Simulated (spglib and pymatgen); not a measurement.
Simulated powder pattern, Cu Kα, λ = 1.54184 Å (kinematic, ideal powder, no thermal factors, no anomalous dispersion; the 14 strongest lines at most, above 1 %, up to 2θ = 90°):

```json
[
 {"2θ (°)": "23.55", "I/Imax (%)": "100"},
 {"2θ (°)": "27.26", "I/Imax (%)": "52"},
 {"2θ (°)": "38.93", "I/Imax (%)": "56"},
 {"2θ (°)": "46.00", "I/Imax (%)": "50"},
 {"2θ (°)": "48.17", "I/Imax (%)": "14"},
 {"2θ (°)": "56.23", "I/Imax (%)": "9.4"},
 {"2θ (°)": "61.80", "I/Imax (%)": "20"},
 {"2θ (°)": "63.59", "I/Imax (%)": "18"},
 {"2θ (°)": "70.50", "I/Imax (%)": "19"},
 {"2θ (°)": "75.49", "I/Imax (%)": "15"},
 {"2θ (°)": "83.59", "I/Imax (%)": "5.9"},
 {"2θ (°)": "88.37", "I/Imax (%)": "15"},
 {"2θ (°)": "89.96", "I/Imax (%)": "9.2"}
]
```

Task: To which candidate does the pattern belong?
A. SnSe2, P-3m1 (No. 164), a = b = 3.8419 Å, c = 6.4859 Å, α = β = 90.00°, γ = 120.00°
B. LiCl, Fm-3m (No. 225), a = b = c = 5.0842 Å, α = β = γ = 90.00°
C. Li5Sn2, R-3m, hexagonal axes (No. 166), a = b = 4.7071 Å, c = 19.6479 Å, α = β = 90.00°, γ = 120.00°
D. Li3Sn, Fm-3m (No. 225), a = b = c = 6.5437 Å, α = β = γ = 90.00°

Result: D, Li3Sn, Fm-3m (No. 225), a = b = c = 6.5437 Å, α = β = γ = 90.00°

Other candidates: SnSe2, DFT-relaxed, Materials Project mp-665; Li5Sn2, DFT-relaxed, Materials Project mp-30766; LiCl, DFT-relaxed, Materials Project mp-22905.

Structure: Materials Project mp-1185265, relaxed with DFT. Analysis: spglib and pymatgen, 0.01 Å.
